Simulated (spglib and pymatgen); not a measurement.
Ba(RhPb₂)₃ in Cmcm

Space group Cmcm (No. 63); a = 8.312 Å, b = 27.315 Å, c = 4.565 Å, α = β = γ = 90.00°

| atom | site | symmetry | x | y | z |
|---|---|---|---|---|---|
| Ba | 4c | m2m | 0.0000 | 0.5896 | 0.2500 |
| Rh | 8g | ..m | 0.1893 | 0.2171 | 0.2500 |
| Rh | 4c | m2m | 0.0000 | 0.0376 | 0.2500 |
| Pb | 8g | ..m | 0.2009 | 0.0453 | 0.7500 |
| Pb | 8g | ..m | 0.1990 | 0.3279 | 0.2500 |
| Pb | 4c | m2m | 0.0000 | 0.7491 | 0.2500 |
| Pb | 4c | m2m | 0.0000 | 0.1350 | 0.2500 |

### Question
How many optical modes are there at Γ, of which symmetry, and which show in IR and Raman spectra?

### Answer
Point group mmm, 20 atoms in the primitive cell, 60 modes. Γ = 10Ag + 10B1g + 3B2g + 7B3g + 3Au + 7B1u + 10B2u + 10B3u. Acoustic: B1u + B2u + B3u. IR active: 6B1u + 9B2u + 9B3u. Raman active: 10Ag + 10B1g + 3B2g + 7B3g. Silent: 3Au. (Labels as in phonopy's character tables, standard setting.)

Structure: Materials Project mp-30432, relaxed with DFT. Worked out with spglib and pymatgen to 0.01 Å.
